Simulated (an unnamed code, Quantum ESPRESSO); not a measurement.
An unnamed-code input for a self-consistent single point of Zn (P-1, 2 atoms in the cell) (DFT, PBE, plane waves, default PAW files):

Input for the unnamed code:
```yaml
crystal:
  lattice:
    - [1.330000, -2.303628, 0.000000]
    - [1.330000, 2.303628, 0.000000]
    - [0.000000, 0.000000, 4.950000]
  atoms:
    - { symbol: Zn, position: [0.336252, 0.668719, 0.240863] }
    - { symbol: Zn, position: [0.663748, 0.331281, 0.759137] }
kpoints:
  mp_grid: { grid: [14, 14, 7] }
hamiltonian:
  xc: pbe
  pseudopotentials: { kind: paw }
scf:
  occupations: { method: fermi_dirac, width: 0.05 }
output:
  forces: true
  eigenvalues: true
  stress: true
```

Q: Write the same calculation as an input for Quantum ESPRESSO.

A: This is the input that was run; spellings and numerical settings could be chosen otherwise.

```fortran
&CONTROL
   calculation = 'scf'
   prefix = 'run'
   outdir = './work'
   pseudo_dir = './'
   tprnfor = .true.
   tstress = .true.
/
&SYSTEM
   ibrav = 0
   nat = 2
   ntyp = 1
   ecutwfc = 50
   ecutrho = 300
   occupations = 'smearing'
   smearing = 'fd'
   degauss = 0.0036749
/
&ELECTRONS
   conv_thr = 1e-10
/
ATOMIC_SPECIES
Zn    65.3800  Zn.pbe-dn-kjpaw_psl.1.0.0.UPF
CELL_PARAMETERS {angstrom}
   1.3300000000    -2.3036280000     0.0000000000
   1.3300000000     2.3036280000     0.0000000000
   0.0000000000     0.0000000000     4.9500000000
ATOMIC_POSITIONS {angstrom}
Zn    1.3366114300    0.7658802903    1.1922718500
Zn    1.3233885700   -0.7658802903    3.7577281500
K_POINTS {automatic}
14 14 7  0 0 0
```

Basis, cutoffs, solver keys and any potentials are the target program's own. This input uses DFT, PBE, plane waves, PSlibrary PAW (PBE) pseudopotentials.

The starting cell has typed, rounded lattice constants, without a prior relaxation at this level. For this run, on top of that: atoms moved at random.
